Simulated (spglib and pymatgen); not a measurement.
# Sr2Pb in Pnma

Space group Pnma (No. 62); a = 8.5179 Å, b = 5.4407 Å, c = 10.1528 Å, α = β = γ = 90.00°

| atom | site | symmetry | x | y | z |
|---|---|---|---|---|---|
| Sr | 4c | .m. | 0.4802 | 0.2500 | 0.1806 |
| Sr | 4c | .m. | 0.1555 | 0.7500 | 0.0748 |
| Pb | 4c | .m. | 0.2482 | 0.2500 | 0.8959 |

All Pb atoms are moved by 0.15 Å along [010], the rest is kept.

### Question
Which space group has the crystal after this change?

### Answer
Orthorhombic, point group mm2 (order 4, from 8), Pearson symbol oP12. Geometry alone; nothing is said of energy. Sites in one of the equivalent settings:

Space group Pna2₁ (No. 33); a = 8.518 Å, b = 10.153 Å, c = 5.441 Å, α = β = γ = 90.00°

| atom | site | symmetry | x | y | z |
|---|---|---|---|---|---|
| Sr | 4a | 1 | 0.4802 | 0.1806 | 0.2500 |
| Sr | 4a | 1 | 0.1555 | 0.0748 | 0.7500 |
| Pb | 4a | 1 | 0.2482 | 0.8959 | 0.2224 |

Coordinates from mp-30828 of the Materials Project (computed, not measured). (spglib and pymatgen; tolerance 0.01 Å.)
